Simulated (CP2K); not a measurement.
## Convergence study of the k-point mesh for BN (P3m1, 4 atoms in the cell)

```xyz
4
Lattice="2.5372 0.0000 0.0000 -1.2686 2.1973 0.0000 0.0000 0.0000 4.1989" Properties=species:S:1:pos:R:3 pbc="T T T"
B      1.2686     0.7324     2.1495
B      0.0000     1.4649     0.0000
N      1.2686     0.7324     3.6740
N      0.0000     1.4649     1.5746
```

Method: CP2K with PBE, GPW, DZVP-MOLOPT-SR-GTH basis, GTH-PBE potentials (GTH_POTENTIALS).

Base settings: CUTOFF = 400 Ry; REL_CUTOFF = 50 Ry; SMEAR/METHOD = FERMI_DIRAC; ELECTRONIC_TEMPERATURE = 580.23 K; KPOINTS/SCHEME = MONKHORST-PACK 5 5 3; XC_FUNCTIONAL = PBE; B/BASIS_SET = DZVP-MOLOPT-SR-GTH; B/POTENTIAL = GTH-PBE-q3; N/BASIS_SET = DZVP-MOLOPT-SR-GTH; N/POTENTIAL = GTH-PBE-q5.

Moved along: GAMMA_CENTERED.

The second cell is the first with its lattice scaled by 0.98.

Only quantities that move along the ladder and can be compared are tabulated.

The starting cell has typed, rounded lattice constants, without a prior relaxation at this level. Its lattice was rescaled by up to half a per cent. One atom was moved a little off its site on purpose. Values carry the incompleteness of an atom-centred basis. In the base run, with a pressure of about 9 GPa the cell is away from its equilibrium volume at this level. In the base run, forces exceed 1 eV/Å. A gap is left out here, as mesh or smearing make it unsure.

```csv
KPOINTS/SCHEME,free energy less the last step's (meV/atom),energy of the compressed cell less the first (meV/atom),pressure (GPa),largest difference of a force vector from the last step's (eV/Å)
MONKHORST-PACK 3 3 2,99.94,51.53,11.16,0.249
MONKHORST-PACK 4 4 2,21.01,48.23,9.71,0.113
MONKHORST-PACK 4 4 3,21.10,47.81,9.54,0.055
MONKHORST-PACK 5 5 3,5.19,47.11,9.23,0.017
MONKHORST-PACK 6 6 3,1.68,46.95,9.17,0.006
MONKHORST-PACK 6 6 4,1.13,46.92,9.15,0.005
MONKHORST-PACK 7 7 4,0.29,46.88,9.14,0.002
MONKHORST-PACK 8 8 4,0.07,46.87,9.13,0.001
MONKHORST-PACK 9 9 5,0.02,46.87,9.13,0.000
MONKHORST-PACK 10 10 6,0.01,46.87,9.13,0.000
MONKHORST-PACK 12 12 6,0.00,46.87,9.13,0.000
MONKHORST-PACK 13 13 7,0.00,46.87,9.13,0.000
```

Coarsest KPOINTS/SCHEME that holds the free energy within 0.5 meV/atom of the last step, with all finer ones: MONKHORST-PACK 7 7 4; the step before is off by 1.1 meV/atom.

Coarsest KPOINTS/SCHEME that holds the forces within 0.01 eV/Å of the last step, with all finer ones: MONKHORST-PACK 6 6 3; the step before is off by 0.017 eV/Å.

Coarsest KPOINTS/SCHEME that holds the pressure within 0.2 GPa of the last step, with all finer ones: MONKHORST-PACK 5 5 3; the step before is off by 0.41 GPa.

The energy difference between the two cells stays within 1 meV/atom of the last step's from MONKHORST-PACK 4 4 3 on, the total only from MONKHORST-PACK 7 7 4 on: much of the error is common to both cells and cancels.

Two neighbours can agree and both be off: MONKHORST-PACK 4 4 2 and MONKHORST-PACK 4 4 3 differ by 0.09 meV/atom in the free energy, yet lie about 21 meV/atom from the last step.
